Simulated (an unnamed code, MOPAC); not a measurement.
Reaction (SMILES): C(S)CC → [CH2]CC + [SH] (HS) (the C-S bond breaks)

Wanted: bond dissociation energy (enthalpy at 298 K), in kcal/mol. Conventions: valence correlation only; no dispersion term unless named; six Cartesian d functions in 6-31G* and its kin unless marked 5d; non-relativistic; spin-orbit terms left out; open shells spin-unrestricted. CBS marks a two-point X^-3 extrapolation of the correlation energy; Hartree-Fock from the larger set. The bracket is a focal-point correction in the basis named. First-principles rows: single points at B3LYP-D3(BJ) geometries (unnamed code), with unscaled harmonic terms from B3LYP/6-31G* (unnamed code) at its own minima. Semi-empirical rows: MOPAC heats of formation at their own minima for 298 K.

| species | coefficient | E at MP2/6-31G* (unnamed code), Eh | E at PBE0/def2-TZVPD (unnamed code), Eh | H(298 K) - E, kcal/mol | heat of formation at PM6 (MOPAC), kcal/mol |
|---|---|---|---|---|---|
| CCCS | -1 | -516.28657 | -517.09539 | 69.59 | -15.86 |
| [CH2]CC | +1 | -118.00001 | -118.36005 | 59.53 | 12.12 |
| [SH] (HS) | +1 | -398.16194 | -398.61332 | 5.89 | 32.04 |

Coupled cluster (unnamed code) is a level with limits of its own, used here on species with T1 under 0.025 (0.045 for open shells) and stable references: RI-MP2/CBS(cc-pV(T+d)Z,cc-pV(Q+d)Z)+[CCSD(T)-MP2]/cc-pV(T+d)Z. Value to compare with, RI-MP2/CBS(cc-pV(T+d)Z,cc-pV(Q+d)Z)+[CCSD(T)-MP2]/cc-pV(T+d)Z (unnamed code): 76.1 kcal/mol. 1 Eh = 627.5095 kcal/mol.

Problem. Compute it at each level from the table, and compare with RI-MP2/CBS(cc-pV(T+d)Z,cc-pV(Q+d)Z)+[CCSD(T)-MP2]/cc-pV(T+d)Z (unnamed code).

Solution. 
- MP2/6-31G*: the sum of coefficient times E is 0.12462 Eh, or 78.20 kcal/mol; the thermal terms add -4.17. Result: 74.0 kcal/mol. Its difference against RI-MP2/CBS(cc-pV(T+d)Z,cc-pV(Q+d)Z)+[CCSD(T)-MP2]/cc-pV(T+d)Z (unnamed code) is -2.1 kcal/mol.
- PBE0/def2-TZVPD: the sum of coefficient times E is 0.12202 Eh, or 76.57 kcal/mol; the thermal terms add -4.17. Result: 72.4 kcal/mol. Its difference against RI-MP2/CBS(cc-pV(T+d)Z,cc-pV(Q+d)Z)+[CCSD(T)-MP2]/cc-pV(T+d)Z (unnamed code) is -3.7 kcal/mol.
- PM6: the sum of coefficient times heat of formation is 60.02 kcal/mol; it needs no thermal term. Its difference against RI-MP2/CBS(cc-pV(T+d)Z,cc-pV(Q+d)Z)+[CCSD(T)-MP2]/cc-pV(T+d)Z (unnamed code) is -16.1 kcal/mol.
